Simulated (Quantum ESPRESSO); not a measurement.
**How the k mesh moves the magnetism of Mn3Sb**

Two starts of Mn3Sb are run at each rung of the k mesh.

Method: PBE; plane waves with GBRV 1.5 PBE potentials, no spin-orbit coupling (settings of the first rung), in Quantum ESPRESSO 7.5.

## (1) Set-up

The structure is cubic, space group Pm-3m (No. 221). Conventional cell: a = 4.002 Å, b = 4.002 Å, c = 4.002 Å, α = 90.00°, β = 90.00°, γ = 90.00°. Nearest to Mn lie 4 Sb at 2.83 Å and 8 Mn at 2.83 Å. Nearest to Sb lie 12 Mn at 2.83 Å. Farther neighbours are not listed.

The cell comes from the Crystallography Open Database.

## (2) Rung 1, start ferro +++

Contents of pw.in:

```
&CONTROL
  calculation = 'scf'
  prefix = 'pwscf'
  outdir = './tmp'
  pseudo_dir = './pseudo'
  disk_io = 'nowf'
/
&SYSTEM
  ibrav = 0
  nat = 4
  ntyp = 2
  ecutwfc = 40
  ecutrho = 280
  nbnd = 45
  occupations = 'smearing'
  smearing = 'fd'
  degauss = 0.00734986
  nspin = 2
  starting_magnetization(1) = 0.2333
  starting_magnetization(2) = 0
/
&ELECTRONS
  conv_thr = 8d-09
  electron_maxstep = 150
  mixing_beta = 0.3
/
ATOMIC_SPECIES
Mn     54.9380 mn_pbe_v1.5.uspp.F.UPF
Sb    121.7600 sb_pbe_v1.4.uspp.F.UPF
CELL_PARAMETERS bohr
   7.5621170329    0.0000000000    0.0000000000
   0.0000000000    7.5621170329    0.0000000000
   0.0000000000    0.0000000000    7.5621170329
ATOMIC_POSITIONS crystal
Mn      0.0000000000    0.5000000000    0.5000000000
Mn      0.5000000000    0.0000000000    0.5000000000
Mn      0.5000000000    0.5000000000    0.0000000000
Sb      0.0000000000    0.0000000000    0.0000000000
K_POINTS automatic
2 2 2 0 0 0
```

The run is started by

```sh
> OMP_NUM_THREADS=1 mpirun -n 2 pw.x -in pw.in > pw.out
```

Output:

```text
Program PWSCF v.7.5 starts

     Message from routine setup:
     using ibrav=0 with symmetry is DISCOURAGED, use correct ibrav instead

     R & G space division:  proc/nbgrp/npool/nimage =       2
     Subspace diagonalization in iterative solution of the eigenvalue problem:

     Parallelization info
     --------------------
     sticks:   dense  smooth     PW     G-vecs:    dense   smooth      PW
     Min         640     362    110                17132     7384    1258
     Max         641     363    111                17133     7387    1259
     Sum        1281     725    221                34265    14771    2517

     Using Slab Decomposition

     bravais-lattice index     =            0
     lattice parameter (alat)  =       7.5621  a.u.
     unit-cell volume          =     432.4443 (a.u.)^3
     number of atoms/cell      =            4
     number of atomic types    =            2
     number of electrons       =        60.00
     number of Kohn-Sham states=           45
     kinetic-energy cutoff     =      40.0000  Ry
     charge density cutoff     =     280.0000  Ry
     scf convergence threshold =      8.0E-09
     mixing beta               =       0.3000
     number of iterations used =            8  plain     mixing
     Exchange-correlation=  SLA  PW   PBX  PBC
                           (   1   4   3   4   0   0   0)

     celldm(1)=   7.562117  celldm(2)=   0.000000  celldm(3)=   0.000000
     celldm(4)=   0.000000  celldm(5)=   0.000000  celldm(6)=   0.000000

     crystal axes: (cart. coord. in units of alat)
               a(1) = (   1.000000   0.000000   0.000000 )
               a(2) = (   0.000000   1.000000   0.000000 )
               a(3) = (   0.000000   0.000000   1.000000 )

     reciprocal axes: (cart. coord. in units 2 pi/alat)
               b(1) = (  1.000000  0.000000  0.000000 )
               b(2) = (  0.000000  1.000000  0.000000 )
               b(3) = (  0.000000  0.000000  1.000000 )

     PseudoPot. # 1 for Mn read from file:
     mn_pbe_v1.5.uspp.F.UPF
     Pseudo is Ultrasoft + core correction, Zval = 15.0

     PseudoPot. # 2 for Sb read from file:
     sb_pbe_v1.4.uspp.F.UPF
     Pseudo is Ultrasoft + core correction, Zval = 15.0

     atomic species   valence    mass     pseudopotential
     Mn               15.00    54.93800     Mn( 1.00)
     Sb               15.00   121.76000     Sb( 1.00)

     Starting magnetic structure
     atomic species   magnetization
     Mn              0.233
     Sb              0.000

     48 Sym. Ops., with inversion, found

   Cartesian axes

     site n.     atom                  positions (alat units)
         1        Mn     tau(   1) = (   0.0000000   0.5000000   0.5000000  )
         2        Mn     tau(   2) = (   0.5000000   0.0000000   0.5000000  )
         3        Mn     tau(   3) = (   0.5000000   0.5000000   0.0000000  )
         4        Sb     tau(   4) = (   0.0000000   0.0000000   0.0000000  )

     number of k points=     4  Fermi-Dirac smearing, width (Ry)=  0.0073
                       cart. coord. in units 2pi/alat
        k(    1) = (   0.0000000   0.0000000   0.0000000), wk =   0.1250000
        k(    2) = (   0.0000000   0.0000000  -0.5000000), wk =   0.3750000
        k(    3) = (   0.0000000  -0.5000000  -0.5000000), wk =   0.3750000
        k(    4) = (  -0.5000000  -0.5000000  -0.5000000), wk =   0.1250000

     Dense  grid:    34265 G-vectors     FFT dimensions: (  45,  45,  45)

     Smooth grid:    14771 G-vectors     FFT dimensions: (  32,  32,  32)

     Check: negative core charge=   -0.000050
     Generating pointlists ...
     new r_m :   0.2917 (alat units)  2.2057 (a.u.) for type    1
     new r_m :   0.2917 (alat units)  2.2057 (a.u.) for type    2

     Initial potential from superposition of free atoms

     starting charge      57.4997, renormalised to      60.0000
     Starting wfcs are   48 randomized atomic wfcs

     Self-consistent Calculation

     iteration #  1     ecut=    40.00 Ry     beta= 0.30
     Davidson diagonalization with overlap
     ethr =  1.00E-02,  avg # of iterations =  3.8

     total energy              =    -816.72901864 Ry
     estimated scf accuracy    <       7.75354035 Ry

     total magnetization       =     6.30 Bohr mag/cell
     absolute magnetization    =     6.44 Bohr mag/cell

     iteration #  2     ecut=    40.00 Ry     beta= 0.30
     Davidson diagonalization with overlap
     ethr =  1.00E-02,  avg # of iterations =  2.8

     total energy              =    -818.22623671 Ry
     estimated scf accuracy    <       1.83120630 Ry

     total magnetization       =    10.06 Bohr mag/cell
     absolute magnetization    =    10.09 Bohr mag/cell

     [... further iterations left out ...]

     iteration # 13     ecut=    40.00 Ry     beta= 0.30
     Davidson diagonalization with overlap
     ethr =  1.97E-10,  avg # of iterations =  2.0

     total energy              =    -818.51973686 Ry
     estimated scf accuracy    <       0.00000003 Ry

     total magnetization       =    10.06 Bohr mag/cell
     absolute magnetization    =    10.53 Bohr mag/cell

     iteration # 14     ecut=    40.00 Ry     beta= 0.30
     Davidson diagonalization with overlap
     ethr =  4.91E-11,  avg # of iterations =  2.5

     Magnetic moment per site  (integrated on atomic sphere of radius R)
     atom   1 (R=0.292)  charge= 13.8576  magn=  3.3442
     atom   2 (R=0.292)  charge= 13.8576  magn=  3.3442
     atom   3 (R=0.292)  charge= 13.8576  magn=  3.3442
     atom   4 (R=0.292)  charge= 12.6282  magn= -0.1505

     End of self-consistent calculation

     [... lines left out ...]
     the Fermi energy is    15.4150 ev

!    total energy              =    -818.51973697 Ry
     estimated scf accuracy    <          2.4E-09 Ry
     smearing contrib. (-TS)   =      -0.01027918 Ry
     internal energy E=F+TS    =    -818.50945779 Ry

     The total energy is F=E-TS. E is the sum of the following terms:
     one-electron contribution =    -362.38381862 Ry
     hartree contribution      =     213.73961961 Ry
     xc contribution           =    -124.20114796 Ry
     ewald contribution        =    -545.66411083 Ry

     total magnetization       =    10.07 Bohr mag/cell
     absolute magnetization    =    10.53 Bohr mag/cell

     convergence has been achieved in  14 iterations

=------------------------------------------------------------------------------=
   JOB DONE.
=------------------------------------------------------------------------------=
```

Elapsed: 13 s, on 2 MPI ranks of Arm Neoverse V1, shared host; peak memory 0.14 GiB.

Spin moment in the atom's sphere by atom:

| atom | spin moment in the atom's sphere (μB) |
| --- | --- |
| Mn1 | 3.34 |
| Mn2 | 3.34 |
| Mn3 | 3.34 |
| Sb4 | -0.15 |

This step gave:

* magnetization: 10.07 μB
* final state: ferromagnetic

## (3) Rung 1, start ferri ++-

Contents of pw.in:

```
&CONTROL
  calculation = 'scf'
  prefix = 'pwscf'
  outdir = './tmp'
  pseudo_dir = './pseudo'
  disk_io = 'nowf'
/
&SYSTEM
  ibrav = 0
  nat = 4
  ntyp = 3
  ecutwfc = 40
  ecutrho = 280
  nbnd = 41
  occupations = 'smearing'
  smearing = 'fd'
  degauss = 0.00734986
  nspin = 2
  starting_magnetization(1) = 0.2333
  starting_magnetization(2) = -0.2333
  starting_magnetization(3) = 0
/
&ELECTRONS
  conv_thr = 8d-09
  electron_maxstep = 150
  mixing_beta = 0.3
/
ATOMIC_SPECIES
Mn1    54.9380 mn_pbe_v1.5.uspp.F.UPF
Mn2    54.9380 mn_pbe_v1.5.uspp.F.UPF
Sb    121.7600 sb_pbe_v1.4.uspp.F.UPF
CELL_PARAMETERS bohr
   7.5621170329    0.0000000000    0.0000000000
   0.0000000000    7.5621170329    0.0000000000
   0.0000000000    0.0000000000    7.5621170329
ATOMIC_POSITIONS crystal
Mn1     0.0000000000    0.5000000000    0.5000000000
Mn1     0.5000000000    0.0000000000    0.5000000000
Mn2     0.5000000000    0.5000000000    0.0000000000
Sb      0.0000000000    0.0000000000    0.0000000000
K_POINTS automatic
2 2 2 0 0 0
```

Output:

```text
     [... lines left out ...]
Program PWSCF v.7.5 starts
     [... lines left out ...]
     number of atoms/cell      =            4
     [... lines left out ...]
     number of electrons       =        60.00
     number of Kohn-Sham states=           41
     kinetic-energy cutoff     =      40.0000  Ry
     charge density cutoff     =     280.0000  Ry
     scf convergence threshold =      8.0E-09
     [... lines left out ...]
     16 Sym. Ops., with inversion, found
     [... lines left out ...]
     number of k points=     6  Fermi-Dirac smearing, width (Ry)=  0.0073
     [... lines left out ...]
     iteration # 22     ecut=    40.00 Ry     beta= 0.30
     [... lines left out ...]
     Magnetic moment per site  (integrated on atomic sphere of radius R)
     atom   1 (R=0.292)  charge= 13.8520  magn=  2.9325
     atom   2 (R=0.292)  charge= 13.8520  magn=  2.9325
     atom   3 (R=0.292)  charge= 13.8293  magn= -3.2575
     atom   4 (R=0.292)  charge= 12.6263  magn= -0.0544
     [... lines left out ...]
     the Fermi energy is    15.3786 ev
!    total energy              =    -818.52636275 Ry
     estimated scf accuracy    <          1.7E-09 Ry
     smearing contrib. (-TS)   =      -0.01293163 Ry
     [... lines left out ...]
     total magnetization       =     2.56 Bohr mag/cell
     absolute magnetization    =     9.58 Bohr mag/cell
     convergence has been achieved in  22 iterations
```

It took 27 s on 2 MPI ranks; peak memory 0.24 GiB.

Spin moment in the atom's sphere by atom:

| atom | spin moment in the atom's sphere (μB) |
| --- | --- |
| Mn1 | 2.93 |
| Mn2 | 2.93 |
| Mn3 | -3.26 |
| Sb4 | -0.05 |

Read from the output:

```
magnetization : 2.562 μB
final state   : ferrimagnetic
```

## (4) Rung 2, start ferro +++

Contents of pw.in:

```
&CONTROL
  calculation = 'scf'
  prefix = 'pwscf'
  outdir = './tmp'
  pseudo_dir = './pseudo'
  disk_io = 'nowf'
/
&SYSTEM
  ibrav = 0
  nat = 4
  ntyp = 2
  ecutwfc = 40
  ecutrho = 280
  nbnd = 45
  occupations = 'smearing'
  smearing = 'fd'
  degauss = 0.00734986
  nspin = 2
  starting_magnetization(1) = 0.2333
  starting_magnetization(2) = 0
/
&ELECTRONS
  conv_thr = 8d-09
  electron_maxstep = 150
  mixing_beta = 0.3
/
ATOMIC_SPECIES
Mn     54.9380 mn_pbe_v1.5.uspp.F.UPF
Sb    121.7600 sb_pbe_v1.4.uspp.F.UPF
CELL_PARAMETERS bohr
   7.5621170329    0.0000000000    0.0000000000
   0.0000000000    7.5621170329    0.0000000000
   0.0000000000    0.0000000000    7.5621170329
ATOMIC_POSITIONS crystal
Mn      0.0000000000    0.5000000000    0.5000000000
Mn      0.5000000000    0.0000000000    0.5000000000
Mn      0.5000000000    0.5000000000    0.0000000000
Sb      0.0000000000    0.0000000000    0.0000000000
K_POINTS automatic
4 4 4 0 0 0
```

The run is started by

```sh
> OMP_NUM_THREADS=1 mpirun -n 2 pw.x -nk 2 -in pw.in > pw.out
```

Output:

```text
     [... lines left out ...]
Program PWSCF v.7.5 starts
     [... lines left out ...]
     number of atoms/cell      =            4
     [... lines left out ...]
     number of electrons       =        60.00
     number of Kohn-Sham states=           45
     kinetic-energy cutoff     =      40.0000  Ry
     charge density cutoff     =     280.0000  Ry
     scf convergence threshold =      8.0E-09
     [... lines left out ...]
     48 Sym. Ops., with inversion, found
     [... lines left out ...]
     number of k points=    10  Fermi-Dirac smearing, width (Ry)=  0.0073
     [... lines left out ...]
     iteration # 14     ecut=    40.00 Ry     beta= 0.30
     [... lines left out ...]
     Magnetic moment per site  (integrated on atomic sphere of radius R)
     atom   1 (R=0.292)  charge= 13.8597  magn=  2.8727
     atom   2 (R=0.292)  charge= 13.8597  magn=  2.8727
     atom   3 (R=0.292)  charge= 13.8597  magn=  2.8727
     atom   4 (R=0.292)  charge= 12.6060  magn= -0.1584
     [... lines left out ...]
     the Fermi energy is    15.2488 ev
!    total energy              =    -818.51630826 Ry
     estimated scf accuracy    <          7.4E-10 Ry
     smearing contrib. (-TS)   =      -0.01255822 Ry
     [... lines left out ...]
     total magnetization       =     8.48 Bohr mag/cell
     absolute magnetization    =     9.04 Bohr mag/cell
     convergence has been achieved in  14 iterations
```

It took 22 s on 2 MPI ranks; peak memory 0.24 GiB; 44 s of CPU time.

Read from the output:

```yaml
magnetization: 8.476 μB
final_state: ferromagnetic
largest_moment: 2.873 μB
```

## (5) Rung 2, start ferri ++-

Contents of pw.in:

```
&CONTROL
  calculation = 'scf'
  prefix = 'pwscf'
  outdir = './tmp'
  pseudo_dir = './pseudo'
  disk_io = 'nowf'
/
&SYSTEM
  ibrav = 0
  nat = 4
  ntyp = 3
  ecutwfc = 40
  ecutrho = 280
  nbnd = 41
  occupations = 'smearing'
  smearing = 'fd'
  degauss = 0.00734986
  nspin = 2
  starting_magnetization(1) = 0.2333
  starting_magnetization(2) = -0.2333
  starting_magnetization(3) = 0
/
&ELECTRONS
  conv_thr = 8d-09
  electron_maxstep = 150
  mixing_beta = 0.3
/
ATOMIC_SPECIES
Mn1    54.9380 mn_pbe_v1.5.uspp.F.UPF
Mn2    54.9380 mn_pbe_v1.5.uspp.F.UPF
Sb    121.7600 sb_pbe_v1.4.uspp.F.UPF
CELL_PARAMETERS bohr
   7.5621170329    0.0000000000    0.0000000000
   0.0000000000    7.5621170329    0.0000000000
   0.0000000000    0.0000000000    7.5621170329
ATOMIC_POSITIONS crystal
Mn1     0.0000000000    0.5000000000    0.5000000000
Mn1     0.5000000000    0.0000000000    0.5000000000
Mn2     0.5000000000    0.5000000000    0.0000000000
Sb      0.0000000000    0.0000000000    0.0000000000
K_POINTS automatic
4 4 4 0 0 0
```

Output:

```text
     [... lines left out ...]
Program PWSCF v.7.5 starts
     [... lines left out ...]
     number of atoms/cell      =            4
     [... lines left out ...]
     number of electrons       =        60.00
     number of Kohn-Sham states=           41
     kinetic-energy cutoff     =      40.0000  Ry
     charge density cutoff     =     280.0000  Ry
     scf convergence threshold =      8.0E-09
     [... lines left out ...]
     16 Sym. Ops., with inversion, found
     [... lines left out ...]
     number of k points=    18  Fermi-Dirac smearing, width (Ry)=  0.0073
     [... lines left out ...]
     iteration # 16     ecut=    40.00 Ry     beta= 0.30
     [... lines left out ...]
     Magnetic moment per site  (integrated on atomic sphere of radius R)
     atom   1 (R=0.292)  charge= 13.8534  magn=  3.0978
     atom   2 (R=0.292)  charge= 13.8534  magn=  3.0978
     atom   3 (R=0.292)  charge= 13.8186  magn= -3.4233
     atom   4 (R=0.292)  charge= 12.6428  magn= -0.0207
     [... lines left out ...]
     the Fermi energy is    15.4149 ev
!    total energy              =    -818.54234944 Ry
     estimated scf accuracy    <          2.6E-09 Ry
     smearing contrib. (-TS)   =      -0.00965121 Ry
     [... lines left out ...]
     total magnetization       =     2.79 Bohr mag/cell
     absolute magnetization    =    10.08 Bohr mag/cell
     convergence has been achieved in  16 iterations
```

Wall time 36 s (2 MPI ranks); peak memory 0.28 GiB.

Read from the output:

```yaml
magnetization: 2.786 μB
final_state: ferrimagnetic
largest_moment: 3.423 μB
```

## (6) Rung 4, start ferro +++

Contents of pw.in:

```
&CONTROL
  calculation = 'scf'
  prefix = 'pwscf'
  outdir = './tmp'
  pseudo_dir = './pseudo'
  disk_io = 'nowf'
/
&SYSTEM
  ibrav = 0
  nat = 4
  ntyp = 2
  ecutwfc = 40
  ecutrho = 280
  nbnd = 45
  occupations = 'smearing'
  smearing = 'fd'
  degauss = 0.00734986
  nspin = 2
  starting_magnetization(1) = 0.2333
  starting_magnetization(2) = 0
/
&ELECTRONS
  conv_thr = 8d-09
  electron_maxstep = 150
  mixing_beta = 0.3
/
ATOMIC_SPECIES
Mn     54.9380 mn_pbe_v1.5.uspp.F.UPF
Sb    121.7600 sb_pbe_v1.4.uspp.F.UPF
CELL_PARAMETERS bohr
   7.5621170329    0.0000000000    0.0000000000
   0.0000000000    7.5621170329    0.0000000000
   0.0000000000    0.0000000000    7.5621170329
ATOMIC_POSITIONS crystal
Mn      0.0000000000    0.5000000000    0.5000000000
Mn      0.5000000000    0.0000000000    0.5000000000
Mn      0.5000000000    0.5000000000    0.0000000000
Sb      0.0000000000    0.0000000000    0.0000000000
K_POINTS automatic
6 6 6 0 0 0
```

Output:

```text
     [... lines left out ...]
Program PWSCF v.7.5 starts
     [... lines left out ...]
     number of atoms/cell      =            4
     [... lines left out ...]
     number of electrons       =        60.00
     number of Kohn-Sham states=           45
     kinetic-energy cutoff     =      40.0000  Ry
     charge density cutoff     =     280.0000  Ry
     scf convergence threshold =      8.0E-09
     [... lines left out ...]
     48 Sym. Ops., with inversion, found
     [... lines left out ...]
     number of k points=    20  Fermi-Dirac smearing, width (Ry)=  0.0073
     [... lines left out ...]
     iteration # 14     ecut=    40.00 Ry     beta= 0.30
     [... lines left out ...]
     Magnetic moment per site  (integrated on atomic sphere of radius R)
     atom   1 (R=0.292)  charge= 13.8576  magn=  2.9223
     atom   2 (R=0.292)  charge= 13.8576  magn=  2.9223
     atom   3 (R=0.292)  charge= 13.8576  magn=  2.9223
     atom   4 (R=0.292)  charge= 12.6108  magn= -0.1487
     [... lines left out ...]
     the Fermi energy is    15.2321 ev
!    total energy              =    -818.51693235 Ry
     estimated scf accuracy    <          2.7E-10 Ry
     smearing contrib. (-TS)   =      -0.01190807 Ry
     [... lines left out ...]
     total magnetization       =     8.65 Bohr mag/cell
     absolute magnetization    =     9.19 Bohr mag/cell
     convergence has been achieved in  14 iterations
```

Elapsed: 38 s, on 2 MPI ranks; peak memory 0.29 GiB; 75 s of CPU time.

Numbers from this step:

```yaml
magnetization: 8.652 μB
final_state: ferromagnetic
largest_moment: 2.922 μB
```

(Part 1 of 2 ends here.)

[Logs and program files are shortened in this print: banners, set-up blocks, solver, clock and traceback lines can be left out without a mark of their own.]

[Logs are printed without paths, hosts, clocks, repeated set-up lines and the standing remarks that a program may print on its own settings, such as how far it seeks lower states.]

[Hosts, paths, dates, database ids (printed as entryN), source tags and the programs' standing remarks are cut or masked in the printed files.]

[Where a cell is said to come from a database of computed structures, the database is the Materials Project.]
